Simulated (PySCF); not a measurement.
Gas-phase reaction: 5 (CH₃)₂SiH₂ + C₄H₆ (butadiene) = 5 CH₃SiH₂ + 3 C₃H₇ (n-propyl)

Energies from PySCF (xtb for GFN2), thermal terms from the rigid-rotor harmonic-oscillator model, ideal gas at 1 bar. † marks an energy on the PBE0/def2-TZVP geometry and frequencies; other levels use their own. MP2 and CCSD(T) freeze the core. 6-31G* has spherical d functions here. Open shells (unrestricted): CH₃SiH₂ (multiplicity 2), C₃H₇ (n-propyl) (multiplicity 2); the rest are closed-shell singlets. GFN2 has no spin-polarisation term. B3LYP is the form with VWN-RPA correlation. CH₃SiH₂: computed as isolated molecules; such fragments, hydroxides, amides, oligomers or adducts are transient or little studied in the gas. MP2 isn't extrapolated to the basis-set limit. CCSD(T) isn't extrapolated to the basis-set limit. Warning, point group unlike the PBE0 one: C₃H₇ (n-propyl) (GFN2-xTB).

```csv
level,"ΔH°(298 K), kJ"
B3LYP/6-31G*,1215
B3LYP/def2-TZVP†,[?]
CCSD(T)/def2-SVP†,[?]
GFN2-xTB,1302
HF/def2-TZVP†,955
M06-2X/def2-TZVP†,[?]
MP2/def2-SVP†,1254
ωB97M-V/def2-TZVP†,[?]
```

Q: What belongs in the gaps?

A: 
- B3LYP/def2-TZVP†, ΔH°(298 K), kJ: 1255
- CCSD(T)/def2-SVP†, ΔH°(298 K), kJ: 1227
- M06-2X/def2-TZVP†, ΔH°(298 K), kJ: 1292
- ωB97M-V/def2-TZVP†, ΔH°(298 K), kJ: 1360
